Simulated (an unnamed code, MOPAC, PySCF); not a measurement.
Process, species as SMILES: Cl/C=C\Cl -> C=C(Cl)Cl

Wanted: isomerisation energy (enthalpy at 298 K), in kcal/mol. Set-up: frozen cores in correlated levels; spin-orbit terms left out; 6-311+G** with 5d, 6d on Na to Ar in the unnamed code; six Cartesian d functions in 6-31G* and its kin unless marked 5d; dispersion terms only where a functional's name holds one; PM7 with its own dispersion and hydrogen-bond terms; non-relativistic. First-principles rows: single points at B3LYP-D3(BJ) geometries (unnamed code), with unscaled harmonic terms from B3LYP/6-31G* (unnamed code) at its own minima. Semi-empirical rows: MOPAC heats of formation at their own minima for 298 K. The Hartree-Fock reference of C=C(Cl)Cl is unstable towards a lower, spin-broken solution.

Measured values: CRC Handbook, as tabulated in the package chemicals; they hold spin-orbit and core effects, anharmonicity. 

Value to compare with, the measured value: -0.4 kcal/mol.

```tsv
level	program	isomerisation energy (enthalpy at 298 K) (kcal/mol)	error
PM3	MOPAC	-0.9	-0.5
PM6	MOPAC	-2.2	-1.8
PM7	MOPAC	-0.1	0.3
HF/STO-3G	unnamed code	0.6	1.0
HF/6-311+G**	unnamed code	1.7	2.1
BLYP/6-31G*	unnamed code	1.5	1.9
BP86/6-31G* (5d)	PySCF	1.5	1.9
B3LYP/6-31G	unnamed code	1.5	1.9
B3LYP/6-31G*	unnamed code	1.7	2.1
B3LYP/6-31+G*	unnamed code	1.6	2.0
B3LYP/6-31G**	unnamed code	1.6	2.0
B3LYP/cc-pVDZ	unnamed code	1.2	1.6
PBE0/6-31G*	unnamed code	1.8	2.2
MP2/6-31G*	unnamed code	1.2	1.6
PBE/def2-TZVPD	unnamed code	1.0	1.4
```

12 of the 14 habitual levels lie above the measured value; their mean absolute error is 1.6 kcal/mol, the median 1.9.

The levels are drawn from those run, B3LYP/6-31G* more often than the rest, none by its result; left out are runs that failed, that the program found above a lower state of the same kind, or whose <S^2> lies over 0.5 above the pure value.
